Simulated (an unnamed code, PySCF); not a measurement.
Reaction (SMILES): C[SiH2]O[SiH2] -> [CH2][SiH2]O[SiH3]
Geometries: B3LYP-D3(BJ)/def2-TZVP minima from the unnamed code, one conformer each, not searched for the lowest. Frequencies are from the unnamed code or PySCF.

Wanted: isomerisation energy (enthalpy at 298 K, with B3LYP-D3(BJ) rigid-rotor harmonic-oscillator terms), in kcal/mol. Valence correlation only, unless marked. Open shells are spin-unrestricted. No spin-orbit coupling. No relativistic terms. CBS(X,Y): correlation extrapolated as X^-3; Hartree-Fock from the larger set.

| level | program | isomerisation energy (kcal/mol) |
|---|---|---|
| PBE/def2-TZVPD | unnamed code | (withheld) |
| B3LYP-D4/def2-TZVPD | unnamed code + dftd4 | (withheld) |
| PBE0-D3(BJ)/def2-TZVP | unnamed code + dftd3 | 10.7 |
| LC-wPBE-D4/def2-TZVPD | unnamed code + dftd4 | 9.9 |
| B2GP-PLYP/def2-TZVPD | unnamed code | 8.6 |
| SCS-MP2/6-31G* | unnamed code | 10.5 |
| CCSD(T)/CBS(cc-pV(T+d)Z,cc-pV(Q+d)Z) | unnamed code | 8.3 |

Q: Some entries are withheld; supply them.

A: 
- PBE/def2-TZVPD, isomerisation energy (kcal/mol): 12.5
- B3LYP-D4/def2-TZVPD, isomerisation energy (kcal/mol): 8.9
